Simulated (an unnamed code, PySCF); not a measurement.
Gas-phase reaction (SMILES): FC(F)F → F[C](F)F + H atom; the C-H bond at the site shown breaks (other sites are not compared here).

Geometries: B3LYP-D3(BJ)/def2-TZVP minima from the unnamed code. Correlated levels leave the core frozen unless marked. Open shells are spin-unrestricted. Spin-orbit coupling is left out. Non-relativistic. CBS(X,Y): correlation extrapolated as X^-3; Hartree-Fock from the larger set. [CCSD(T)-MP2]/basis is that difference in the basis named. Thermal terms are rigid-rotor harmonic-oscillator values from B3LYP-D3(BJ) frequencies (PySCF) at 298.15 K and 1 atm. 1 Eh = 627.5095 kcal/mol. Atoms have translation alone. Electronic entropy comes from spin alone.

| species | E, RI-MP2/CBS(aug-cc-pVTZ,aug-cc-pVQZ)+[CCSD(T)-MP2]/aug-cc-pVTZ (unnamed code) (Eh) | E, r2SCAN-D4/def2-TZVPD (unnamed code + dftd4) (Eh) | H - E (Eh) | G - E (Eh) |
|---|---|---|---|---|
| FC(F)F | -338.02586 | -338.25293 | 0.02949 | -0.00002 |
| F[C](F)F | -337.34354 | -337.58293 | 0.01637 | -0.01369 |
| H atom | -0.49995 | -0.49993 | 0.00236 | -0.01065 |

Q: Work out ΔE and ΔH, ΔG, ΔS and the equilibrium constant at 298.15 K at the first level, then ΔH at the second.

A: 
1. ΔE = [(-337.34354) + (-0.49995)] - [(-338.02586)] = 0.18237 Eh = 114.4 kcal/mol at RI-MP2/CBS(aug-cc-pVTZ,aug-cc-pVQZ)+[CCSD(T)-MP2]/aug-cc-pVTZ.
2. The terms H - E add up to -0.01076 Eh, so ΔH = (0.18237 + (-0.01076))×627.5095 = 107.7 kcal/mol.
3. The terms G - E add up to -0.02432 Eh, so ΔG = 99.2 kcal/mol, and ΔS = (-0.01076 - (-0.02432))×627509.5/298.15 = 28.5 cal/(mol K).
4. log10 K = -ΔG/(RT ln 10) = -72.7, with RT ln 10 = 1.3642 kcal/mol.
5. With ΔH and ΔS taken as constant, ΔG changes sign near ΔH/ΔS = 3780 K, a rough figure that leaves out heat capacities.
6. At r2SCAN-D4/def2-TZVPD the same steps give ΔE = 106.7 and ΔH = 100.0 kcal/mol, a shift of -7.7 from the first level.
7. Tabulated enthalpies of formation (FC(F)F -166.3 kcal/mol, ATcT 1.112; F[C](F)F -111.9 kcal/mol, ATcT 1.112; H atom 52.1 kcal/mol, ATcT 1.112) give ΔH = 106.5, so the errors are +1.2 and -6.5 kcal/mol; the tables hold anharmonic motion, scalar relativity, spin-orbit effects, which both levels lack, and core correlation, which the frozen-core level lacks.
